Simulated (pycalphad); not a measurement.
# Effect of Cu content in Zn-Cu

CALPHAD calculation (pycalphad, COST 507 light-alloy database (1999)), 1 atm. The database dates from 1999; later assessments differ in places, in temperatures and in the compounds included. Phase fractions are per mole of atoms.

Question: One of these alloys has its liquidus at 1058 K, its solidus at 972 K, and holds CUZN_GAMMA 0.68, hcp 0.32 at 730 K. Which?
A. Zn-55.85Cu (wt.%)
B. Zn-37.03Cu (wt.%)
C. Zn-27.71Cu (wt.%)

Answer: C, Zn-27.71Cu (wt.%). The others: Zn-37.03Cu (wt.%), liquidus 1104, solidus 1087; Zn-55.85Cu (wt.%), liquidus 1159, solidus 1152

Database names, with the compositions (at.%) that they take in these runs: CUZN_GAMMA: Zn 62-69 Cu 31-38. In Cu-Zn the hcp model also describes the ε phase near CuZn₄.
